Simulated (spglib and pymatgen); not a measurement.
A powder of K4HgAs2 is trigonal.

Simulated powder pattern, Ag Kα, λ = 0.560885 Å (kinematic, ideal powder, no thermal factors, no anomalous dispersion; the 18 strongest lines at most, above 1 %, up to 2θ = 30°):

```
2θ (°)  I/Imax (%)
------  ----------
3.46            40
6.54           100
6.84            46
8.65            29
11.17           93
11.70           17
12.96           20
13.24           46
14.26           19
15.28           16
16.37           14
17.14           19
17.35           22
19.41           20
20.68           26
21.36           13
22.45           13
26.15           13
```

Task: Assign Miller indices and find the cell.

Result: Centring R, a = 5.7631 Å, b = 5.7631 Å, c = 27.8645 Å, α = 90.00°, β = 90.00°, γ = 120.00°. Lines: 3.46° (0003), 6.54° (1 0 -1 1), 6.84° (0 1 -1 2), 8.65° (0 1 -1 5), 11.17° (1 1 -2 0), 11.70° (1 1 -2 3), 12.96° (0 2 -2 1), 13.24° (1 0 -1 10), 14.26° (0 1 -1 11), 15.28° (1 1 -2 9), 16.37° (1 0 -1 13), 17.14° (2 1 -3 1), 17.35° (0 2 -2 10), 19.41° (3 0 -3 0), 20.68° (2 1 -3 10), 21.36° (1 2 -3 11), 22.45° (2 2 -4 0), 26.15° (1 3 -4 10). The structure behind the pattern has space group R-3m, hexagonal axes (No. 166); the lines alone need not fix it.

Structure: Materials Project mp-29484, relaxed with DFT. Analysis: spglib and pymatgen, 0.01 Å.
